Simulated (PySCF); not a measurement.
Gas-phase reaction: 2 GeHCl3 ⇌ GeH2Cl2 + GeCl4

Method: PySCF energies plus ideal-gas RRHO corrections (1 bar). † marks an energy on the PBE0/def2-TZVP geometry and frequencies. MP2 and CCSD(T) freeze the core. All species are closed-shell singlets. Ge: all electrons, no relativistic terms. MP2 isn't extrapolated to the basis-set limit; its ΔH°(298 K) is 5.4 kJ in def2-SVP and 6.4 kJ in def2-TZVPP. CCSD(T) isn't extrapolated to the basis-set limit; its ΔH°(298 K) is 5.8 kJ in def2-SVP and 7.0 kJ in def2-TZVPP. The harmonic model lacks anharmonicity and excited electronic states, which grow with temperature; levels with a mode under 35 cm⁻¹ are left out.

ΔH° and ΔS° at 298 K: CCSD(T)/def2-SVP† 6 kJ, -9 J/K; CCSD(T)/def2-TZVPP† 7 kJ, -9 J/K; MP2/def2-SVP† 5 kJ, -9 J/K; MP2/def2-TZVPP† 6 kJ, -9 J/K; PBE0/def2-SVP† 9 kJ, -9 J/K; ωB97M-V/def2-TZVP† 8 kJ, -9 J/K.

Q: With the heat capacities included, give log10 K (1 bar) at 500, 1400, 1600, 2000, 2500 K from CCSD(T)/def2-SVP†, CCSD(T)/def2-TZVPP†, MP2/def2-SVP†, MP2/def2-TZVPP†, PBE0/def2-SVP†, ωB97M-V/def2-TZVP†.

A: 
```
T (K)  CCSD(T)/def2-SVP†  CCSD(T)/def2-TZVPP†  MP2/def2-SVP†  MP2/def2-TZVPP†  PBE0/def2-SVP†  ωB97M-V/def2-TZVP†
-----  -----------------  -------------------  -------------  ---------------  --------------  ------------------
500                 -1.1                 -1.2           -1.0             -1.2            -1.4                -1.3
1400                -0.7                 -0.7           -0.7             -0.7            -0.8                -0.8
1600                -0.7                 -0.7           -0.7             -0.7            -0.8                -0.7
2000                -0.6                 -0.7           -0.6             -0.6            -0.7                -0.7
2500                -0.6                 -0.6           -0.6             -0.6            -0.7                -0.6
```
